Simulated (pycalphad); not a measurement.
# Freezing of Y-Cu alloys with rising Cu

CALPHAD calculation (pycalphad, COST 507 light-alloy database (1999)), 1 atm. The database dates from 1999; later assessments differ in places, in temperatures and in the compounds included. Amounts are mole fractions of atoms.

Scheil-Gulliver runs (no diffusion in the solid, steps of 4 K) beside full equilibrium.

| alloy | liquidus (K) | Scheil, half solid (K) | Scheil, 80 % solid (K) | Scheil, invariant end (K) | liquid left at that end | equilibrium solidus (K) |
|---|---|---|---|---|---|---|
| Y-16.03Cu (at.%) | 1612 | 1242 | at the invariant end | 1070 | 0.45 | 1070 |
| Y-32.05Cu (at.%) | 1242 | at the invariant end | at the invariant end | 1070 | 0.91 | 1070 |
| Y-96.15Cu (at.%) | 1297 | 1204 | at the invariant end | 1153 | 0.41 | 1153 |
